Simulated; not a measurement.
Input (B3LYP/6-311+G**): The .json file is the Basis Set Exchange's 6-311+G**.

Input for the program:
```yaml
crystal:
  periodic: [false, false, false]
  atoms:
    - {symbol: C, position_ang: [-1.25217804, 0.08561694, -0.04458645]}
    - {symbol: Si, position_ang: [0.46157010, 0.01567277, 0.01527222]}
    - {symbol: H, position_ang: [-1.72469201, -0.91091932, -0.03607898]}
    - {symbol: H, position_ang: [1.50208563, -1.09640226, 0.07795189]}
    - {symbol: H, position_ang: [1.27369327, 1.27420114, 0.01183472]}
basis:
  gaussian:
    orbitals: 6-311+G__.json
hamiltonian:
  xc: {name: B3LYP}
total_charge: -1
output: {forces: true}
```

From the last part of the output:

```
WARN dft: RAYON_NUM_THREADS=1 ignored (pool sized by the plan → 1); use --threads N
Functional definition: B3LYP
integrals: 0.01 GiB planned
560 factors; their error is unknown
mean field: 0.15 GiB planned
mean field evaluation 1: about -8956.6939 eV, gradient 4.3e1 eV
mean field evaluation 2: about -8907.0704 eV, gradient 9.4e1 eV
mean field evaluation 4: about -8961.9573 eV, gradient 6.1e0 eV
mean field evaluation 8: about -8962.0541 eV, gradient 1.4e-1 eV
mean field evaluation 16: about -8962.0521 eV, gradient 4.9e-5 eV
mean field -8962.05212662 eV, -329.3493409563 hartree, gradient 4.9e-5 eV, S^2 0.000000; 0 other end points of the search recorded, 0 dependent functions left out
the calculation of the forces begins
reference -8962.05236437 eV, -329.3493496934 hartree; 12, 12 occupied and 59, 59 virtual orbitals, 560 factors
Total energy: -8962.05236437 eV, -329.3493496934 hartree
Atom 0 at    -1.252178     0.085617    -0.044586 Å, force    -0.229723     0.004089    -0.007894 eV/Å
Atom 1 at     0.461570     0.015673     0.015272 Å, force     0.246875     0.071941     0.006604 eV/Å
Atom 2 at    -1.724692    -0.910919    -0.036079 Å, force    -0.041450    -0.035262    -0.000538 eV/Å
Atom 3 at     1.502086    -1.096402     0.077952 Å, force     0.013178    -0.066979     0.002096 eV/Å
Atom 4 at     1.273693     1.274201     0.011835 Å, force     0.011120     0.026212    -0.000268 eV/Å
Dipole moment:     0.600731    -0.327171     0.028435 e Å
```

The dipole moment of an ion depends on the origin.
